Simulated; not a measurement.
Checking a run of the unnamed code on Ni (I4_1/amd, 2 atoms in the cell). The aim is a self-consistent single point with DFT, PBE, plane waves, default PAW files.

Input:

Input for a build of the unnamed code from before 0.2:
```yaml
# Ni
crystal:
  lattice:
    - [-2.189178, 2.189178, 1.194442]
    - [2.189178, -2.189178, 1.194442]
    - [2.189178, 2.189178, -1.194442]
  atoms:
    - { symbol: Ni, position_ang: [0.000000, 2.189178, 0.597221], spin: 2.0 }
    - { symbol: Ni, position_ang: [0.000000, 0.000000, 0.000000], spin: 2.0 }
basis:
  ecutwfc: 65.0
kpoints:
  mp_grid:
    grid: [10, 10, 10]
hamiltonian:
  xc: pbe
  pseudopotentials:
    kind: paw
magnetization:
  spin_polarized: true
scf:
  occupations:
    method: methfessel_paxton
    width: 0.2
output:
  forces: true
  eigenvalues: true
  stress: true
```

Output (repeated stretches shortened):

```
WARN basis.ecutwfc = 65 eV is below the records' recommended cutoff, and the density's cutoff is lower with it unless basis.ecutrho_ratio is high enough to …
WARN dft: RAYON_NUM_THREADS=1 ignored (pool sized by the plan → 1); use --threads N
Pseudopotentials: kind: paw
Pseudopotential: Ni, paw, valence charge 18
Crystal: 2 atoms, lattice volume = 22.897 Å³
Basis set: ecut = 65 eV, 21 PW (Γ), exchange–correlation on 18×18×18 points (8 copies of the dense FFT grid, shifted against one another)
Bands: 21, of which v1, the nominal top of the filled ones, is band 18 counted from 1 (17 counted from 0)
Symmetry: 16 space group operations
Space group: I41/amd (ITA 141), of the structure as read, at distance tolerance 2.8e-5 Å
Magnetic group: BNS 141.551 (UNI 1211), of the structure as read, at distance tolerance 2.8e-5 Å
k-points: 102 of 1000
Initial density: superposition of atomic densities (chi_scale 0.1, normalization cell)
Starting moments: Σ|m| = 4 μB on 2 of 2 sites
Initial wavefunctions: pseudopotential atomic-orbital guess
Eigensolver: davidson
Functional: x = pbe(κ = 0.804, μ = 0.2195149727645171), c = pbe(β = 0.06672455060314922)
SCF iter   1: F=—  HF=-10898.769164 eV  |F-HF|=—  |Δ(HF+E_count)|=         —  Δρ=2.07e0 (↑2.07e0 ↓1.55e0)  dr2=1.75e3  dr2_m=1.59e1  M=0.027 μB ∫|m|=0.028 μB  β_m=0.30  ethr=3.10e-3  ⟨swp⟩=1.0  Hψ=5556  notcnv=0
Mixer restart at iter 1: flushing history
all-band conjugate gradients solve this SCF's bands
preconditioner: auto → none
   [... lines left out ...]
SCF iter  13: F=-9196.839607 eV  HF=-9196.839607 eV  |F-HF|=1.82e-12  |Δ(HF+E_count)|=  1.26e-10  S|Δr|=    0.00e0  Δρ=4.87e-8 (↑3.67e-8 ↓4.87e-8)  dr2=8.10e-14  dr2_m=3.57e-13  M=-0.000 μB ∫|m|=0.000 μB  ethr=1.00e-12  ⟨swp⟩=1.5  Hψ=5746  notcnv=0
scf.n_bands, left out: 21 bands are too few, as the levels above may hold too much charge (the free energy left out is about 2.1e-26 eV a cell) …
SCF 1 converged in 13 iterations: F = -9196.839607 eV  dr2 = 8.10e-14
the highest band holds -2.394e-3 of 1 at k-index 99 (spin ↑), k = (0.4000, -0.4000, 0.4000), in size over the threshold 1e-3 …
the search or the solves at the SCF's close seem to have found levels that the self-consistency loop had missed (the run counts 1) …
   [... lines left out ...]
WARN: the starting moments were not kept: the SCF closed with an absolute magnetisation of 9.4e-7 μB, where they sum to 4 μB in size (2 sites) …
Absolute magnetization: 0.0000 μB (∫|ρ↑−ρ↓|, with the PAW one-centre terms)
Free energy (F): -9196.839607 eV
Fermi energy:    48.130969 eV
   [... lines left out ...]
--- Stress (GPa, compression-positive) ---
   -15253.889002       0.000000       0.000000
        0.000000  -15253.889002      -0.000000
        0.000000       0.000000  -15571.810168
  P = ⅓ Tr σ = -15359.8627 GPa (-153598.627 kbar)
  The stress holds no Pulay correction (an occupied level lies too near the plane-wave cutoff): it is that at fixed plane waves, as pw.x and ABINIT print it
```

Q: Is this run sound? If not, what is wrong?

A: The run is not sound. The fault is a basis or grid far too coarse for these potentials. The error of an incomplete plane-wave basis or grid does not cancel at such settings. To fix it, restore the cutoff that the potentials need and check convergence. The run converged in 13 iterations without an error; against the sound input the free energy rises by 1240 eV/atom, the pressure goes from 8.54 to -15360 GPa and the size of the net moment goes from 0.65 to 0.00 μB/atom.

An input that runs soundly differs in these lines (not the only fix; some lines may just follow from the change or write a value another way):
```diff
-basis:
-  ecutwfc: 65.0
```

With that input, the run converged in 15 iterations: free energy E − TS (on the zero of these files) -11678.4844 eV; Fermi level (on the code's own zero) 17.05 eV; pressure 8.54 GPa; size of the cell's spin moment 1.29 μB (DFT, PBE, plane waves, default PAW files).

On the sound input: the starting cell was generated: these elements placed on a structure prototype, without a prior relaxation; it need not be a known phase or ordering of this composition. The magnetic order is the one reached from the typed start; others were not searched systematically. With a pressure of about 9 GPa the cell is away from its equilibrium volume at this level. The unnamed code's pressure includes its estimate of the finite-basis (Pulay) stress.
